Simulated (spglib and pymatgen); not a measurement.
Space group P2₁2₁2₁ (No. 19); a = 6.5974 Å, b = 6.8159 Å, c = 18.6664 Å, α = β = γ = 90.00°

```tsv
atom	site	symmetry	x	y	z
Rb	4a	1	0.5825	0.2099	0.1756
Rb	4a	1	0.1217	0.0739	0.4921
S	4a	1	0.4568	0.2064	0.3501
S	4a	1	0.2469	0.6226	0.1390
S	4a	1	0.9088	0.0768	0.0400
S	4a	1	0.0690	0.0880	0.1337
S	4a	1	0.0566	0.8242	0.1887
```

Q: Which lines does a powder of this crystal give with Cu Kα radiation (λ = 1.54184 Å)?

A: Simulated powder pattern, Cu Kα, λ = 1.54184 Å (kinematic, ideal powder, no thermal factors, no anomalous dispersion; the 30 strongest lines at most, above 1 %, up to 2θ = 90°):

```
2θ (°)  I/Imax (%)             hkl
------  ----------  --------------
19.32           42     (111)+(013)
21.02           23           (112)
23.59           26           (113)
26.59           19           (021)
26.81           49           (114)
27.03           13           (200)
27.45           18           (105)
27.87           41           (022)
28.69           62           (006)
29.90           42     (121)+(023)
30.48           17           (115)
30.68          100           (203)
31.05           45           (122)
31.62           10           (212)
32.53           12           (024)
32.90           14           (123)
34.48           17           (116)
35.34           14           (124)
38.28           41     (125)+(221)
42.07           11     (216)+(130)
45.32           24     (225)+(127)
49.31           11           (128)
49.57           11           (321)
49.69           11     (232)+(036)
52.70           18  (1 1 10)+(234)
55.71           16           (140)
55.84          9.8           (317)
63.76          9.9           (238)
63.86           12           (146)
71.69           15     (343)+(049)
```

The structure is the DFT-relaxed one (GGA, GGA+U or r2SCAN) of Materials Project entry mp-16911. Analysis: spglib and pymatgen, 0.01 Å.
